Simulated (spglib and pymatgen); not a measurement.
**NaZrCuTe3: one structure**

```xyz
24
Lattice="14.6607 0.0000 0.0000 0.0000 4.0967 0.0000 0.0000 0.0000 11.0689" Properties=species:S:1:pos:R:3 pbc="T T T"
Na     3.3227     1.0242     0.5594
Na    11.3380     3.0725    10.5095
Na     4.0076     3.0725     6.0939
Na    10.6531     1.0242     4.9750
Zr     0.1306     1.0242     3.5140
Zr    14.5301     3.0725     7.5548
Zr     7.1997     3.0725     9.0485
Zr     7.4610     1.0242     2.0204
Cu     7.2395     1.0242     6.5439
Cu     7.4212     3.0725     4.5250
Cu     0.0909     3.0725     1.0095
Cu    14.5698     1.0242    10.0594
Te     1.5174     1.0242     6.2224
Te    13.1433     3.0725     4.8465
Te     5.8130     3.0725     0.6879
Te     8.8477     1.0242    10.3809
Te     5.7769     1.0242     4.2766
Te     8.8838     3.0725     6.7923
Te     1.5534     3.0725     9.8110
Te    13.1073     1.0242     1.2579
Te     5.2972     1.0242     8.3000
Te     9.3635     3.0725     2.7689
Te     2.0331     3.0725     2.7656
Te    12.6276     1.0242     8.3033
```

### Question
Reduce this cell to its standard setting and name the space group.

### Answer
Orthorhombic, point group mmm, Pearson symbol oP24; the primitive cell holds 24 atoms. Sites, in one of the equivalent choices of origin:

Space group Pnma (No. 62); a = 14.6607 Å, b = 4.0967 Å, c = 11.0689 Å, α = 90.00°, β = 90.00°, γ = 90.00°

| atom | site | symmetry | x | y | z |
|---|---|---|---|---|---|
| Na | 4c | .m. | 0.2266 | 0.2500 | 0.0505 |
| Zr | 4c | .m. | 0.0089 | 0.2500 | 0.3175 |
| Cu | 4c | .m. | 0.0062 | 0.7500 | 0.0912 |
| Te | 4c | .m. | 0.1035 | 0.2500 | 0.5622 |
| Te | 4c | .m. | 0.3940 | 0.2500 | 0.3864 |
| Te | 4c | .m. | 0.1387 | 0.7500 | 0.2498 |

Structure: Materials Project mp-505173, relaxed with DFT. (spglib and pymatgen; tolerance 0.01 Å.)
